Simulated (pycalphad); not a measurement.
**Phase fractions of Al-10.7Cu-17.8Cr (wt.%)**

CALPHAD calculation (pycalphad, COST 507 light-alloy database (1999)), 1 atm. These are 1990s assessments: newer ones move some temperatures and phases. Not assessed as a whole: an extrapolation from subsystems, which can miss ternary compounds. Amounts are mole fractions of atoms.

| T (°C) | LIQUID | AL4CR | AL11CR2 | AL13CR2 | ALCU_THETA | FCC_A1 |
|---|---|---|---|---|---|---|
| 1017 | 1.000 | - | - | - | - | - |
| 937 | 0.620 | 0.380 | - | - | - | - |
| 857 | 0.509 | 0.491 | - | - | - | - |
| 777 | (withheld) | - | (withheld) | - | - | - |
| 697 | 0.298 | - | 0.702 | - | - | - |
| 617 | 0.296 | - | 0.704 | - | - | - |
| 537 | - | - | - | 0.812 | 0.166 | 0.022 |
| 457 | - | - | - | 0.812 | (withheld) | (withheld) |
| 377 | - | - | - | 0.812 | 0.162 | 0.026 |
| 297 | - | - | - | 0.812 | 0.161 | 0.027 |

Some entries are withheld; supply them.


- 777, LIQUID: 0.305
- 777, AL11CR2: 0.695
- 457, ALCU_THETA: 0.163
- 457, FCC_A1: 0.024

Database names, with the compositions (at.%) that they take in these runs: AL4CR: Al 80 Cr 20; AL11CR2: Al 85 Cr 15; AL13CR2: Al 87 Cr 13; ALCU_THETA: Al 67 Cu 32. FCC_A1 is fcc.
